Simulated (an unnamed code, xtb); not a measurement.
One start relaxed at several levels (xtb for GFN2-xTB, else the unnamed code in def2-TZVP; the unnamed code runs unrestricted): [Al(Me)3(NH3)]+ (intended: bonds 3 Al–C, 1 Al–N, 9 C–H, 3 H–N), flat 2D drawing taken as the geometry.

```xyz
17

Al     0.0037     0.0021    -0.0036
C     -1.4399     1.3097    -0.5990
H     -2.2171     2.0138    -0.9195
H     -0.8458     1.8280    -1.3576
H     -2.2230     0.9627     0.0817
C      1.4473    -1.3056     0.5917
H      2.2235    -2.0087     0.9118
H      2.2325    -0.9576    -0.0908
H      0.8529    -1.8241     1.3507
C     -1.2879    -0.8093     1.3461
H     -1.9818    -1.2452     2.0712
H     -0.6028    -1.5596     1.7518
H     -2.1440    -0.1638     1.1165
N      1.2953     0.8135    -1.3534
H      1.9396     1.2182    -2.0267
H      2.0886     0.2154    -1.1407
H      0.6590     1.5104    -1.7303
```
Charge +1, spin multiplicity 2.

Bonds are judged by distance (1.2 times the sum of covalent radii, 1.32 for bridging hydrogen, 1.5 where pieces are held stiffly; atoms across a flat four-ring of two O, N, S or halogen bridges, and doubly bridged s-block atoms, are not joined).

The multiplicity alone is fixed; the levels may sit in different spatial states.

| level | first stationary point | lowering from it (kcal/mol) | final structure | point group | Al–C bonds (Å) | Al–N bonds (Å) | C–H bonds (Å) | lowest mode (cm⁻¹) | rough cost (core-s, shared machine) |
|---|---|---|---|---|---|---|---|---|---|
| GFN2-xTB | minimum | 0.0 | same bonds | C3v | 2.019 | 2.053 | 1.090 to 1.091 | 40 | - |
| PBE | minimum | 0.0 | same bonds | Cs | 1.939 to 2.076 | 2.047 | 1.093 to 1.105 | 57 | 1000 |
| B3LYP (VWN5) | very flat minimum (lowest mode 16 cm⁻¹; its symmetry is not resolved) | 0.0 | complex of C2H9AlN + CH3 (closest contact C···H 2.2 Å, total charge +1) | C1 | 1.927 | 2.009 | 1.082 to 1.095 | 16 | 2000 |

The run left the plane of its flat start without a push: numerical noise or an electronic solution of lower symmetry broke it.
GFN2-xTB: This xTB method has no spin polarisation; the multiplicity only sets the occupations.
PBE, B3LYP (VWN5): At the end point <S²> = 0.75.
B3LYP (VWN5): Another start of this set ends 6.82 kcal/mol lower at this level (the intended structure, bonds 3 Al–C, 1 Al–N, 9 C–H, 3 H–N; Cs).
B3LYP (VWN5): Which piece holds the charge and spin is not read from the run.
B3LYP (VWN5): Distances between the pieces and their soft modes are only loosely converged.
